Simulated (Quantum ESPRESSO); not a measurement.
# Collinear magnetic orders of VFe3 with Quantum ESPRESSO, part 2 of 2

A self-consistent run ends on one state, which hangs on the start. Several orders of VFe3 are started in Quantum ESPRESSO and their energies compared.

Quantum ESPRESSO 7.5; PBE; plane waves with GBRV 1.5 PBE potentials, no spin-orbit coupling.

So far, absolute magnetization (μB): step 2 (start 1: ferro ++++++++) 16.4.

### 3. Start 2: ferri −+++++−+

File pw.in:

```
&CONTROL
  calculation = 'scf'
  prefix = 'pwscf'
  outdir = './tmp'
  pseudo_dir = './pseudo'
  disk_io = 'nowf'
/
&SYSTEM
  ibrav = 0
  celldm(1) = 8
  nat = 8
  ntyp = 2
  ecutwfc = 40
  ecutrho = 280
  nbnd = 82
  occupations = 'smearing'
  smearing = 'fd'
  degauss = 0.00367493
  nspin = 2
  starting_magnetization(1) = -0.0769
  starting_magnetization(2) = 0.1562
/
&ELECTRONS
  conv_thr = 1.6d-08
  electron_maxstep = 150
  mixing_beta = 0.3
/
ATOMIC_SPECIES
V      50.9415 v_pbe_v1.4.uspp.F.UPF
Fe     55.8450 fe_pbe_v1.5.uspp.F.UPF
CELL_PARAMETERS alat
   1.3733584610718    0.0000000000000    0.0000000000000
   0.0000000000000    1.3733584610718    0.0000000000000
   0.0000000000000    0.0000000000000    0.6866792305359
ATOMIC_POSITIONS crystal
V       0.0000000000    0.0000000000    0.0000000000
Fe      0.2500000000    0.2500000000    0.5000000000
Fe      0.0000000000    0.5000000000    0.0000000000
Fe      0.2500000000    0.7500000000    0.5000000000
Fe      0.5000000000    0.0000000000    0.0000000000
Fe      0.7500000000    0.2500000000    0.5000000000
V       0.5000000000    0.5000000000    0.0000000000
Fe      0.7500000000    0.7500000000    0.5000000000
K_POINTS automatic
6 6 11 0 0 0
```

Run with:

```bash
$ OMP_NUM_THREADS=1 mpirun -n 4 pw.x -nk 4 -in pw.in > pw.out
```

The program printed:

```text
[banner, memory and clock lines left out]
Program PWSCF v.7.5 starts

     Found identity + ( -0.5000 -0.5000  0.0000) symmetry
     This is a supercell, fractional translations are disabled
     Message from routine setup:
     using ibrav=0 with symmetry is DISCOURAGED, use correct ibrav instead

     bravais-lattice index     =            0
     lattice parameter (alat)  =       8.0000  a.u.
     unit-cell volume          =     663.1193 (a.u.)^3
     number of atoms/cell      =            8
     number of atomic types    =            2
     number of electrons       =       122.00
     number of Kohn-Sham states=           82
     kinetic-energy cutoff     =      40.0000  Ry
     charge density cutoff     =     280.0000  Ry
     scf convergence threshold =      1.6E-08
     mixing beta               =       0.3000
     number of iterations used =            8  plain     mixing
     Exchange-correlation=  SLA  PW   PBX  PBC
                           (   1   4   3   4   0   0   0)

     celldm(1)=   8.000000  celldm(2)=   0.000000  celldm(3)=   0.000000
     celldm(4)=   0.000000  celldm(5)=   0.000000  celldm(6)=   0.000000

     crystal axes: (cart. coord. in units of alat)
               a(1) = (   1.373358   0.000000   0.000000 )
               a(2) = (   0.000000   1.373358   0.000000 )
               a(3) = (   0.000000   0.000000   0.686679 )

     reciprocal axes: (cart. coord. in units 2 pi/alat)
               b(1) = (  0.728142  0.000000  0.000000 )
               b(2) = (  0.000000  0.728142  0.000000 )
               b(3) = (  0.000000  0.000000  1.456284 )

     PseudoPot. # 1 for V  read from file:
     v_pbe_v1.4.uspp.F.UPF
     Pseudo is Ultrasoft + core correction, Zval = 13.0

     PseudoPot. # 2 for Fe read from file:
     fe_pbe_v1.5.uspp.F.UPF
     Pseudo is Ultrasoft + core correction, Zval = 16.0

     atomic species   valence    mass     pseudopotential
     V                13.00    50.94150     V ( 1.00)
     Fe               16.00    55.84500     Fe( 1.00)

     Starting magnetic structure
     atomic species   magnetization
     V              -0.077
     Fe              0.156

     16 Sym. Ops., with inversion, found

   Cartesian axes

     site n.     atom                  positions (alat units)
         1        V      tau(   1) = (   0.0000000   0.0000000   0.0000000  )
         2        Fe     tau(   2) = (   0.3433396   0.3433396   0.3433396  )
         3        Fe     tau(   3) = (   0.0000000   0.6866792   0.0000000  )
         4        Fe     tau(   4) = (   0.3433396   1.0300188   0.3433396  )
         5        Fe     tau(   5) = (   0.6866792   0.0000000   0.0000000  )
         6        Fe     tau(   6) = (   1.0300188   0.3433396   0.3433396  )
         7        V      tau(   7) = (   0.6866792   0.6866792   0.0000000  )
         8        Fe     tau(   8) = (   1.0300188   1.0300188   0.3433396  )

     number of k points=    60  Fermi-Dirac smearing, width (Ry)=  0.0037
                       cart. coord. in units 2pi/alat
        k(    1) = (   0.0000000   0.0000000   0.0000000), wk =   0.0025253
        k(    2) = (   0.0000000   0.0000000   0.1323895), wk =   0.0050505
        k(    3) = (   0.0000000   0.0000000   0.2647789), wk =   0.0050505
        k(    4) = (   0.0000000   0.0000000   0.3971684), wk =   0.0050505
        k(    5) = (   0.0000000   0.0000000   0.5295578), wk =   0.0050505
        [... 55 further k-points ...]

     Dense  grid:    52505 G-vectors     FFT dimensions: (  60,  60,  30)

     Smooth grid:    22755 G-vectors     FFT dimensions: (  45,  45,  24)

     Check: negative core charge=   -0.000053
     Generating pointlists ...
     new r_m :   0.2453 (alat units)  1.9624 (a.u.) for type    1
     new r_m :   0.2453 (alat units)  1.9624 (a.u.) for type    2

     Initial potential from superposition of free atoms

     starting charge     115.9975, renormalised to     122.0000

     negative rho (up, down):  1.312E-03 1.538E-03
     Starting wfcs are   98 randomized atomic wfcs

     Self-consistent Calculation

     iteration #  1     ecut=    40.00 Ry     beta= 0.30
     Davidson diagonalization with overlap
     ethr =  1.00E-02,  avg # of iterations =  2.2

     negative rho (up, down):  1.794E-03 1.872E-03

     total energy              =   -1790.80545324 Ry
     estimated scf accuracy    <       9.37892568 Ry

     total magnetization       =    10.21 Bohr mag/cell
     absolute magnetization    =    12.30 Bohr mag/cell

     iteration #  2     ecut=    40.00 Ry     beta= 0.30
     Davidson diagonalization with overlap
     ethr =  7.69E-03,  avg # of iterations =  2.1

     negative rho (up, down):  1.685E-03 1.695E-03

     total energy              =   -1789.49471665 Ry
     estimated scf accuracy    <      15.26048578 Ry

     total magnetization       =     9.72 Bohr mag/cell
     absolute magnetization    =    11.68 Bohr mag/cell

     [... further iterations left out ...]

     iteration # 20     ecut=    40.00 Ry     beta= 0.30
     Davidson diagonalization with overlap
     ethr =  5.53E-11,  avg # of iterations =  2.3

     negative rho (up, down):  2.370E-03 9.342E-04

     total energy              =   -1792.29056866 Ry
     estimated scf accuracy    <       0.00000016 Ry

     total magnetization       =    10.20 Bohr mag/cell
     absolute magnetization    =    16.37 Bohr mag/cell

     iteration # 21     ecut=    40.00 Ry     beta= 0.30
     Davidson diagonalization with overlap
     ethr =  5.53E-11,  avg # of iterations =  1.4

     negative rho (up, down):  2.370E-03 9.344E-04

     Magnetic moment per site  (integrated on atomic sphere of radius R)
     atom   1 (R=0.245)  charge= 11.0499  magn= -1.1151
     atom   2 (R=0.245)  charge= 14.5242  magn=  2.0371
     atom   3 (R=0.245)  charge= 14.4580  magn=  2.5322
     atom   4 (R=0.245)  charge= 14.5242  magn=  2.0371
     atom   5 (R=0.245)  charge= 14.4580  magn=  2.5322
     atom   6 (R=0.245)  charge= 14.5242  magn=  2.0371
     atom   7 (R=0.245)  charge= 11.0499  magn= -1.1150
     atom   8 (R=0.245)  charge= 14.5242  magn=  2.0371

     End of self-consistent calculation

     Number of k-points >= 100: set verbosity='high' to print the bands.

     the Fermi energy is    17.4526 ev

!    total energy              =   -1792.29056868 Ry
     estimated scf accuracy    <          8.7E-09 Ry
     smearing contrib. (-TS)   =      -0.00300162 Ry
     internal energy E=F+TS    =   -1792.28756706 Ry

     The total energy is F=E-TS. E is the sum of the following terms:
     one-electron contribution =    -815.15962697 Ry
     hartree contribution      =     473.86025159 Ry
     xc contribution           =    -214.37068422 Ry
     ewald contribution        =   -1236.61750745 Ry

     total magnetization       =    10.20 Bohr mag/cell
     absolute magnetization    =    16.37 Bohr mag/cell

     convergence has been achieved in  21 iterations
```

Elapsed: 3.4 min, on 4 MPI ranks of Intel Xeon Platinum 8488C (Sapphire Rapids), shared host; peak memory 0.94 GiB; 13 min of CPU time.

Spin moment in the atom's sphere by atom:

| atom | spin moment in the atom's sphere (μB) |
| --- | --- |
| V1 | -1.12 |
| Fe2 | 2.04 |
| Fe3 | 2.53 |
| Fe4 | 2.04 |
| Fe5 | 2.53 |
| Fe6 | 2.04 |
| V7 | -1.11 |
| Fe8 | 2.04 |

Numbers from this step:

| Property | Result |
| --- | --- |
| smearing term TS | 0.04084 eV |
| magnetization | 10.20 μB |
| absolute magnetization | 16.37 μB |
| final state | ferrimagnetic |

Spin density in the ab plane at fractional z = 0.000, with atoms of V and Fe within 0.2 Å of it.

Ten even steps from '_' (-1.0 e/Å³) to '@' (5.1 e/Å³), each cell a mean:
```
____........::++##--..........__
..............::::::............
................................
................................
................................
::..............................
==::..........____..........::--
@@==::........______........::##
##--..........______........::++
::::..........................::
................................
................................
................................
................::..............
__..........::--==::..........__
____........::##@@==::........__
```
Columns run along a (5.8 Å), rows up along b (5.8 Å). Atoms in or near the plane, at fractional coordinates: V at (0.00, 0.00), Fe at (0.00, 0.50), Fe at (0.50, 0.00), V at (0.50, 0.50).

Valence density in the ab plane at fractional z = 0.000, with atoms of V and Fe within 0.2 Å of it. It is the smooth field of the valence electrons, not physical close to the nuclei.

Ten steps, logarithmic in the rise over the least value, from '0' (0 e/Å³) to '9' (22 e/Å³), each cell a mean:
```
8730015997300148
5310002553100024
1000000110000001
0000000000000000
0000000000000000
3200001332000013
8620003775200037
9830015877300159
9730014887300159
5310002453100025
1000000110000001
0000000000000000
0000000000000000
3200001332000013
7520003786200037
7730015998300158
```
Columns run along a (5.8 Å), rows up along b (5.8 Å). Atoms in or near the plane, at fractional coordinates: V at (0.00, 0.00), Fe at (0.00, 0.50), Fe at (0.50, 0.00), V at (0.50, 0.50).

### 4. Start 3: no spin polarisation

pw.in, as its differences from that of step 3:

```diff
@@ -14,3 +14,3 @@
   ecutrho = 280
-  nbnd = 82
+  nbnd = 76
   occupations = 'smearing'
@@ -18,5 +18,2 @@
   degauss = 0.00367493
-  nspin = 2
-  starting_magnetization(1) = -0.0769
-  starting_magnetization(2) = 0.1562
 /
```

The program printed:

```text
     [... lines left out ...]
Program PWSCF v.7.5 starts
     [... lines left out ...]
     number of atoms/cell      =            8
     [... lines left out ...]
     number of electrons       =       122.00
     number of Kohn-Sham states=           76
     kinetic-energy cutoff     =      40.0000  Ry
     charge density cutoff     =     280.0000  Ry
     scf convergence threshold =      1.6E-08
     [... lines left out ...]
     16 Sym. Ops., with inversion, found
     [... lines left out ...]
     number of k points=    60  Fermi-Dirac smearing, width (Ry)=  0.0037
     [... lines left out ...]
     iteration # 17     ecut=    40.00 Ry     beta= 0.30
     [... lines left out ...]
     the Fermi energy is    17.2711 ev
!    total energy              =   -1792.08071415 Ry
     estimated scf accuracy    <          3.0E-09 Ry
     smearing contrib. (-TS)   =      -0.01554947 Ry
     [... lines left out ...]
     convergence has been achieved in  17 iterations
```

Run time: 79 s. Hardware: 4 MPI ranks; peak memory 0.68 GiB.

This step gave:

```
smearing term TS : 0.2116 eV
final state      : non-magnetic (no spin polarisation)
```

### 5. Energies of the orders

An order is kept where moments of 0.15 μB or more survive with the typed signs; meshes match where a doubled cell samples the same k points as the first cell.

Ferrimagnetic means that a moment over 0.15 μB on a transition or rare-earth metal, induced ones included, opposes the net moment. Orders:

| start | final state | typed order kept | energy over the lowest (meV a seeded atom) | largest site moment (μB) | net moment (μB a cell of the first run) | mesh matched | CPU time (s) |
| --- | --- | --- | --- | --- | --- | --- | --- |
| ferro ++++++++ | ferrimagnetic | no | 0 | 2.532 | 10.2 | yes | 922.6 |
| ferri -+++++-+ | ferrimagnetic | yes | 0 | 2.532 | 10.2 | yes | 804.9 |
| no spin polarisation | non-magnetic | - | 356.9 | 0 | 0 | yes | 314.1 |

### 6. Results

| Item | Value |
| --- | --- |
| lowest state found | ferrimagnetic (from ferro ++++++++ and ferri -+++++-+) |
| largest site moment | 2.53 μB |
| state without moments | 357 meV a seeded atom higher |

In words: 1 start left the typed signs, so such an energy belongs to the state reached, not the one typed. Only these 3 starts were compared; other wavevectors, canted and longer-period orders were not. The cell was built by rule and the atoms were not relaxed, which can move these energies.

[Logs and program files are shortened in this print: banners, set-up blocks, solver, clock and traceback lines can be left out without a mark of their own.]

[Logs are printed without paths, hosts, clocks, repeated set-up lines and the standing remarks that a program may print on its own settings, such as how far it seeks lower states.]

[Hosts, paths, dates, database ids (printed as entryN), source tags and the programs' standing remarks are cut or masked in the printed files.]

[Where a cell is said to come from a database of computed structures, the database is the Materials Project.]
